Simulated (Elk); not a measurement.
**Collinear magnetic orders of Cr (Chromium) with Elk**

Wanted: the moments of Cr (Chromium) and the energy of each order that was tried.

Calculated with Elk 11.2.3 (patched build); PBE; all-electron APW+lo, Dirac cores, scalar-relativistic bands.

## Step 1: The structure

Symmetry: Im-3m, No. 229, cubic system. Conventional cell: a = 2.884 Å, b = 2.884 Å, c = 2.884 Å, α = 90.00°, β = 90.00°, γ = 90.00°. Nearest to Cr lie 8 Cr at 2.50 Å.

## Step 2: Start 1: ferro +

Parallel moments need no larger cell; this start tests for a ferromagnetic state only.

The last three numbers of an atom's line are a seed field in its sphere. It points against the wanted moment and shrinks by the factor reducebf each loop.

elk.in

```
tasks
  0

xctype
  20

rgkmax
  7.0

nempty
  12

swidth
  0.001837

reducebf
  0.5

epsengy
  1e-05

maxscl
  100

lmaxi
  3

spinpol
  .true.

sppath
  './'

avec
  -2.72489058540 2.72489058540 2.72489058540
  2.72489058540 -2.72489058540 2.72489058540
  2.72489058540 2.72489058540 -2.72489058540

atoms
  1
  'Cr.in'
  1
  0.0000000000 0.0000000000 0.0000000000   0.000000 0.000000 -0.125000

ngridk
  16 16 16
```

Launch:

```
OMP_NUM_THREADS=2 elk
```

Numbers of over 12 decimals in the logs are rounded to 6 here.

What it wrote:

```text
Info(gndstate): no moment of its own; a second start begins; STATE.OUT holds the state before
Info(gndstate): the second start gave no lower state; one of another order, or behind a
 stronger field, isn't excluded

--- INFO.OUT ---
┌─────────────────────────┐
│ Elk code version 11.2.3 │
└─────────────────────────┘

All units are atomic (Hartree, Bohr, etc.)

┌─────────────────────────────────────────────────┐
│ Ground-state run starting from atomic densities │
└─────────────────────────────────────────────────┘

Lattice vectors :
  -2.724890585       2.724890585       2.724890585
   2.724890585      -2.724890585       2.724890585
   2.724890585       2.724890585      -2.724890585

Reciprocal lattice vectors :
 -0.1214807325E-16   1.152924330       1.152924330
   1.152924330     -0.1214807325E-16   1.152924330
   1.152924330       1.152924330     -0.1214807325E-16

Unit cell volume      :    80.92956323
Brillouin zone volume :    3.065013619

Muffin-tin inner radius fraction :   0.1000000000E-01

Nuclei treated as point charges

Species : 1 (Cr)
 parameters loaded from : Cr.in
 name : chromium
 nuclear charge    :   -24.00000000
 electronic charge :    24.00000000
 atomic mass :    94783.09202
 muffin-tin radius :    2.334824469
 number of radial points in muffin-tin :    993
 inner part over the whole radius :   0.9938561239E-02
 number on inner part of muffin-tin    :    699
 approximate nuclear radius :   0.6987106690E-04
 number of mesh points to nuclear radius :    329
 atomic positions (lattice), magnetic fields (Cartesian) :
  1 :   0.00000000  0.00000000  0.00000000    0.00000000  0.00000000 -0.12500000

Total number of atoms per unit cell :    1
Total muffin-tin volume :    53.31523377
 ratio of muffin-tin to unit cell volume :   0.6587856359

Spin treatment :
 spin-polarised
 global magnetic field (Cartesian) :    0.000000000       0.000000000       0.000000000
 collinear magnetisation in z-direction

Number of Bravais lattice symmetries :   48
Number of crystal symmetries         :   48
Crystal has inversion symmetry
Real symmetric eigensolver will be used

k-point grid :     16    16    16
k-point offset :    0.000000000       0.000000000       0.000000000
k-point set is reduced with full crystal symmetry group
Total number of k-points :      145

Muffin-tin radius times maximum |G+k| :    7.000000000
 using average radius
Maximum |G+k| for APW functions       :    2.998084049
Maximum (1/2)|G+k|²                   :    4.494253983
Maximum |G| for potential and density :    12.00000000
Constant for pseudocharge density :    7
 order of it for each species :   14
 order of it for pair densities of each species (exact exchange by exxq0 0: 14) :   10
Radial integration step length :    1

G-vector grid sizes :     20    20    20
Number of G-vectors :     2347

Maximum angular momentum used for
 APW functions            :    8
 outer part of muffin-tin :    6
 inner part of muffin-tin :    3

Total nuclear charge    :   -24.00000000
Total core charge       :    10.00000000
Total valence charge    :    14.00000000
Total excess charge     :    0.000000000
Total electronic charge :    24.00000000

Effective Wigner radius, rₛ :   0.9302559329

Number of empty states         :     12
Total number of valence states :     40
Total number of core states    :     10

Third-order local-orbitals added for an l without core states : T
Total number of local-orbitals :     23

Exchange-correlation functional :     20     0     0
 Perdew-Burke-Ernzerhof, Phys. Rev. Lett. 77, 3865 (1996)
 gradient requirement :    1
 generalised gradient approximation (GGA)

Smearing type :    3
 Fermi-Dirac
Smearing width :   0.1837000000E-02
Effective electronic temperature (K) :    580.0787206

Mixing type :    3
 Broyden mixing, J. Phys. A: Math. Gen. 17, L317 (1984)

Kohn-Sham potential initialised from atomic data

┌──────────────────────────────┐
│ Self-consistent loop started │
└──────────────────────────────┘

┌─────────────────┐
│ Loop number : 1 │
└─────────────────┘

Energies :
 Fermi                       :     0.326083
 sum of occupied eigenvalues :     -610.40908996106
 electron kinetic            :      1057.5302290872
 core electron kinetic       :      962.99378509195
 Coulomb                     :     -2060.1914360647
 Coulomb potential           :     -1612.7189711338
 nuclear-nuclear             :     -192.31950798766
 electron-nuclear            :     -2130.7830494334
 Hartree                     :      262.91112135628
 Madelung                    :     -1253.8319504978
 xc potential                :     -55.193743072129
 xc effective B-field        :    -0.77989231401844E-02
 external B-field            :      0.000000
 exchange                    :     -47.198980673216
 correlation                 :     -1.098057
 electron entropic           :    -0.33144384136803E-03
 total energy                :     -1050.9585760867
 (external B-field energy excluded from total)

Density of states at Fermi energy :    30.18650365
 (states/Hartree/unit cell)

Estimated indirect band gap :   0.1927737320E-03
 from k-point 87 to k-point 111
Estimated direct band gap   :   0.3116033334E-02
 at k-point 49

Charges :
 core                        :    10.00000000
 valence                     :    14.00000000
 interstitial                :    1.469960941
 muffin-tins (core leakage)
  species : 1 (Cr)
   atom 1                    :    22.53003906     ( -0.2218854807E-06)
 total in muffin-tins        :    22.53003906
 total calculated charge     :    24.00016151
 total charge                :    24.00000000
 error                       :   0.1615059875E-03

Moments :
 interstitial                :  -0.2618862764E-01
 muffin-tins
  species : 1 (Cr)
   atom 1                    :   0.5919278505
 total in muffin-tins        :   0.5919278505
 total moment                :   0.5657392228

┌─────────────────┐
│ Loop number : 2 │
└─────────────────┘

Energies :
 Fermi                       :     0.325185
 sum of occupied eigenvalues :     -610.47249032117
 electron kinetic            :      1057.3074702329
 core electron kinetic       :      962.85105975246
 Coulomb                     :     -2060.3290249857
 Coulomb potential           :     -1612.6749942240
 nuclear-nuclear             :     -192.31950798766
 electron-nuclear            :     -2131.1050575827
 Hartree                     :      263.09554058472
 Madelung                    :     -1253.9915278737
 xc potential                :     -55.088415869982
 xc effective B-field        :    -0.78197450428918E-02
 external B-field            :      0.000000
 exchange                    :     -47.211134250338
 correlation                 :     -1.097969
 electron entropic           :    -0.33483335334314E-03
 total energy                :     -1051.3309931490
 (external B-field energy excluded from total)

Density of states at Fermi energy :    30.53999271
 (states/Hartree/unit cell)

Estimated indirect band gap :   0.3579918249E-03
 from k-point 87 to k-point 111
Estimated direct band gap   :   0.3165221862E-02
 at k-point 49

Charges :
 core                        :    10.00000000
 valence                     :    14.00000000
 interstitial                :    1.463463350
 muffin-tins (core leakage)
  species : 1 (Cr)
   atom 1                    :    22.53653665     ( -0.2218856725E-06)
 total in muffin-tins        :    22.53653665
 total calculated charge     :    24.00016097
 total charge                :    24.00000000
 error                       :   0.1609689367E-03

Moments :
 interstitial                :  -0.2640794607E-01
 muffin-tins
  species : 1 (Cr)
   atom 1                    :   0.5924309517
 total in muffin-tins        :   0.5924309517
 total moment                :   0.5660230056

RMS change in Kohn-Sham potential (target) :    7.215161928     (  0.1000000000E-05)
Absolute change in total energy (target)   :   0.3724170623     (  0.1000000000E-04)

[... loops 3 to 34 left out ...]

┌──────────────────┐
│ Loop number : 35 │
└──────────────────┘

Energies :
 Fermi                       :     0.373004
 sum of occupied eigenvalues :     -610.55041588937
 electron kinetic            :      1062.8947429774
 core electron kinetic       :      962.74518716291
 Coulomb                     :     -2065.0002610736
 Coulomb potential           :     -1610.1809371848
 nuclear-nuclear             :     -192.31950798766
 electron-nuclear            :     -2143.0856487970
 Hartree                     :      270.40489571102
 Madelung                    :     -1259.9097924812
 xc potential                :     -63.264221681909
 xc effective B-field        :    -0.36108812618497E-12
 external B-field            :      0.000000
 exchange                    :     -47.686366228215
 correlation                 :     -1.094686
 electron entropic           :    -0.19703107256102E-03
 total energy                :     -1050.8867672350
 (external B-field energy excluded from total)

Density of states at Fermi energy :    18.28625978
 (states/Hartree/unit cell)

Estimated indirect band gap :   0.6465400073E-03
 from k-point 83 to k-point 89
Estimated direct band gap   :   0.9838204783E-03
 at k-point 83

Charges :
 core                        :    10.00000000
 valence                     :    14.00000000
 interstitial                :    1.186763803
 muffin-tins (core leakage)
  species : 1 (Cr)
   atom 1                    :    22.81323620     ( -0.2218893442E-06)
 total in muffin-tins        :    22.81323620
 total calculated charge     :    24.00011022
 total charge                :    24.00000000
 error                       :   0.1102226680E-03

Moments :
 interstitial                :   0.1428589011E-05
 muffin-tins
  species : 1 (Cr)
   atom 1                    :   0.1084605689E-05
 total in muffin-tins        :   0.1084605689E-05
 total moment                :   0.2513194699E-05

RMS change in Kohn-Sham potential (target) :   0.9326251189E-07 (  0.1000000000E-05)
Absolute change in total energy (target)   :   0.6633654948E-05 (  0.1000000000E-04)

Convergence targets achieved

┌──────────────────┐
│ Loop number : 36 │
└──────────────────┘

Energies :
 Fermi                       :     0.373004
 sum of occupied eigenvalues :     -610.55041589405
 electron kinetic            :      1062.8947429961
 core electron kinetic       :      962.74518718397
 Coulomb                     :     -2065.0002610800
 Coulomb potential           :     -1610.1809371848
 nuclear-nuclear             :     -192.31950798766
 electron-nuclear            :     -2143.0856488100
 Hartree                     :      270.40489571765
 Madelung                    :     -1259.9097924876
 xc potential                :     -63.264221705345
 xc effective B-field        :    -0.35616682065752E-12
 external B-field            :      0.000000
 exchange                    :     -47.686366228659
 correlation                 :     -1.094686
 electron entropic           :    -0.19703107261985E-03
 total energy                :     -1050.8867672231
 (external B-field energy excluded from total)

Density of states at Fermi energy :    18.28625978
 (states/Hartree/unit cell)

Estimated indirect band gap :   0.6465416606E-03
 from k-point 83 to k-point 89
Estimated direct band gap   :   0.9838222145E-03
 at k-point 83

Charges :
 core                        :    10.00000000
 valence                     :    14.00000000
 interstitial                :    1.186763803
 muffin-tins (core leakage)
  species : 1 (Cr)
   atom 1                    :    22.81323620     ( -0.2218888220E-06)
 total in muffin-tins        :    22.81323620
 total calculated charge     :    24.00011022
 total charge                :    24.00000000
 error                       :   0.1102226675E-03

Moments :
 interstitial                :   0.1418540159E-05
 muffin-tins
  species : 1 (Cr)
   atom 1                    :   0.1075006613E-05
 total in muffin-tins        :   0.1075006613E-05
 total moment                :   0.2493546772E-05

┌──────────────────────────────┐
│ Self-consistent loop stopped │
└──────────────────────────────┘

Wrote STATE.OUT
```

Wall time 2.2 min (2 threads of Arm Neoverse V2, shared host); peak memory 0.08 GiB.

The moments died away, and this build then starts once more from a stronger push, within the same count of loops. That gave no lower state.

This step gave:

```yaml
final_state: non-magnetic
```

After 36 cycles the seed has died away: no moment is left.

## Step 3: Order 2, typed as antiferro q=(1/2,1/2,1/2) +-

Reversing part of the moments tests the sign of the couplings between them.

The cell is doubled to 2 atoms to hold this order. Its mesh is chosen so that both cells sample the same points.

elk.in

```
tasks
  0

xctype
  20

rgkmax
  7.0

nempty
  12

swidth
  0.001837

reducebf
  0.5

epsengy
  1e-05

maxscl
  100

lmaxi
  3

spinpol
  .true.

sppath
  './'

avec
  -5.44978117081 5.44978117081 5.44978117081
  0.00000000000 0.00000000000 5.44978117081
  0.00000000000 5.44978117081 0.00000000000

atoms
  1
  'Cr.in'
  2
  0.0000000000 0.0000000000 0.0000000000   0.000000 0.000000 -0.125000
  0.5000000000 0.0000000000 0.0000000000   0.000000 0.000000 0.125000

ngridk
  8 16 16
```

Launch:

```
OMP_NUM_THREADS=2 elk
```

What it wrote:

```text
┌─────────────────────────┐
│ Elk code version 11.2.3 │
└─────────────────────────┘

All units are atomic (Hartree, Bohr, etc.)

┌─────────────────────────────────────────────────┐
│ Ground-state run starting from atomic densities │
└─────────────────────────────────────────────────┘

Lattice vectors :
  -5.449781171       5.449781171       5.449781171
   0.000000000       0.000000000       5.449781171
   0.000000000       5.449781171       0.000000000

Species : 1 (Cr)
 parameters loaded from : Cr.in
 name : chromium
 nuclear charge    :   -24.00000000
 electronic charge :    24.00000000
 atomic mass :    94783.09202
 muffin-tin radius :    2.334824469
 number of radial points in muffin-tin :    993
 inner part over the whole radius :   0.9938561239E-02
 number on inner part of muffin-tin    :    699
 approximate nuclear radius :   0.6987106690E-04
 number of mesh points to nuclear radius :    329
 atomic positions (lattice), magnetic fields (Cartesian) :
  1 :   0.00000000  0.00000000  0.00000000    0.00000000  0.00000000 -0.12500000
  2 :   0.50000000  0.00000000  0.00000000    0.00000000  0.00000000  0.12500000

Total number of atoms per unit cell :    2
Total muffin-tin volume :    106.6304675
 ratio of muffin-tin to unit cell volume :   0.6587856359

Spin treatment :
 spin-polarised
 global magnetic field (Cartesian) :    0.000000000       0.000000000       0.000000000
 collinear magnetisation in z-direction

Number of Bravais lattice symmetries :   48
Number of crystal symmetries         :   96
Crystal has inversion symmetry
Real symmetric eigensolver will be used

k-point grid :      8    16    16
k-point offset :    0.000000000       0.000000000       0.000000000
k-point set is reduced with full crystal symmetry group
Total number of k-points :       85

Muffin-tin radius times maximum |G+k| :    7.000000000
 using average radius
Maximum |G+k| for APW functions       :    2.998084049
Maximum (1/2)|G+k|²                   :    4.494253983
Maximum |G| for potential and density :    12.00000000
Constant for pseudocharge density :    7
 order of it for each species :   14
 order of it for pair densities of each species (exact exchange by exxq0 0: 14) :   10
Radial integration step length :    1

G-vector grid sizes :     40    21    21
Number of G-vectors :     4729

Maximum angular momentum used for
 APW functions            :    8
 outer part of muffin-tin :    6
 inner part of muffin-tin :    3

Number of empty states         :     24
Total number of valence states :     78
Total number of core states    :     20

Third-order local-orbitals added for an l without core states : T
Total number of local-orbitals :     46

Exchange-correlation functional :     20     0     0
 Perdew-Burke-Ernzerhof, Phys. Rev. Lett. 77, 3865 (1996)
 gradient requirement :    1
 generalised gradient approximation (GGA)

Smearing type :    3
 Fermi-Dirac
Smearing width :   0.1837000000E-02
Effective electronic temperature (K) :    580.0787206

Mixing type :    3
 Broyden mixing, J. Phys. A: Math. Gen. 17, L317 (1984)

Kohn-Sham potential initialised from atomic data

┌──────────────────────────────┐
│ Self-consistent loop started │
└──────────────────────────────┘

┌─────────────────┐
│ Loop number : 1 │
└─────────────────┘

Energies :
 Fermi                       :     0.321904
 sum of occupied eigenvalues :     -1220.8561690919
 electron kinetic            :      2115.8408216189
 core electron kinetic       :      1925.9804654949
 Coulomb                     :     -4121.0842253124
 Coulomb potential           :     -3224.8803093525
 nuclear-nuclear             :     -384.63901597461
 electron-nuclear            :     -4263.5713117025
 Hartree                     :      527.12610236473
 Madelung                    :     -2508.6440706362
 xc potential                :     -111.69982876068
 xc effective B-field        :    -0.76581472012613E-01
 external B-field            :      0.000000
 exchange                    :     -94.516618816021
 correlation                 :     -2.190600
 electron entropic           :    -0.15611174324418E-03
 total energy                :     -2101.9507787992
 (external B-field energy excluded from total)

Density of states at Fermi energy :    13.70181299
 (states/Hartree/unit cell)

Estimated indirect band gap :   0.5495215400E-03
 from k-point 8 to k-point 9
Estimated direct band gap   :   0.1072821370E-01
 at k-point 28

Charges :
 core                        :    20.00000000
 valence                     :    28.00000000
 interstitial                :    2.874256105
 muffin-tins (core leakage)
  species : 1 (Cr)
   atom 1                    :    22.56287195     ( -0.2218855180E-06)
   atom 2                    :    22.56287195     ( -0.2218855180E-06)
 total in muffin-tins        :    45.12574389
 total calculated charge     :    47.99995973
 total charge                :    48.00000000
 error                       :   0.4027164827E-04

Moments :
 interstitial                :  -0.1408915933E-17
 muffin-tins
  species : 1 (Cr)
   atom 1                    :    1.408166839
   atom 2                    :   -1.408166839
 total in muffin-tins        :  -0.4440892099E-15
 total moment                :  -0.4454981258E-15

[... earlier loops left out ...]

┌──────────────────┐
│ Loop number : 20 │
└──────────────────┘

Energies :
 Fermi                       :     0.372001
 sum of occupied eigenvalues :     -1220.8845130114
 electron kinetic            :      2125.8895181643
 core electron kinetic       :      1925.4934204264
 Coulomb                     :     -4130.0611065829
 Coulomb potential           :     -3220.1913705743
 nuclear-nuclear             :     -384.63901597461
 electron-nuclear            :     -4286.4710727579
 Hartree                     :      541.04898214963
 Madelung                    :     -2519.9654212957
 xc potential                :     -126.53054002481
 xc effective B-field        :    -0.52120484299678E-01
 external B-field            :      0.000000
 exchange                    :     -95.417377308226
 correlation                 :     -2.185770
 electron entropic           :    -0.20424416881868E-03
 total energy                :     -2101.7749402634
 (external B-field energy excluded from total)

Density of states at Fermi energy :    17.91835759
 (states/Hartree/unit cell)

Estimated indirect band gap :   0.2134905265E-02
 from k-point 32 to k-point 23
Estimated direct band gap   :   0.1149316130E-01
 at k-point 8

Charges :
 core                        :    20.00000000
 valence                     :    28.00000000
 interstitial                :    2.362652988
 muffin-tins (core leakage)
  species : 1 (Cr)
   atom 1                    :    22.81867351     ( -0.2218886088E-06)
   atom 2                    :    22.81867351     ( -0.2218886088E-06)
 total in muffin-tins        :    45.63734701
 total calculated charge     :    47.99998479
 total charge                :    48.00000000
 error                       :   0.1521288399E-04

Moments :
 interstitial                :  -0.9069438336E-18
 muffin-tins
  species : 1 (Cr)
   atom 1                    :    1.160640733
   atom 2                    :   -1.160640733
 total in muffin-tins        :  -0.4440892099E-15
 total moment                :  -0.4449961537E-15

┌──────────────────────────────┐
│ Self-consistent loop stopped │
└──────────────────────────────┘

Wrote STATE.OUT
```

Wall time 3 min (2 threads); peak memory 0.13 GiB.

Read from the output:

| Property | Result |
| --- | --- |
| density of states at the Fermi level | 0.6585 states/eV/cell |
| moment between the spheres | 0 μB |
| magnetization | 0 μB |
| final state | antiferromagnetic |
| largest moment | 1.161 μB |

It lies 19.1 meV a seeded atom under the first start, and its largest moment is 1.16 μB against 1.1e-6 μB.

(Part 1 of 2 ends here.)

[Logs and program files are shortened in this print: banners, set-up blocks, solver, clock and traceback lines can be left out without a mark of their own.]

[Logs are printed without paths, hosts, clocks, repeated set-up lines and the standing remarks that a program may print on its own settings, such as how far it seeks lower states.]

[Hosts, paths, dates, database ids (printed as entryN), source tags and the programs' standing remarks are cut or masked in the printed files.]

[Where a cell is said to come from a database of computed structures, the database is the Materials Project.]
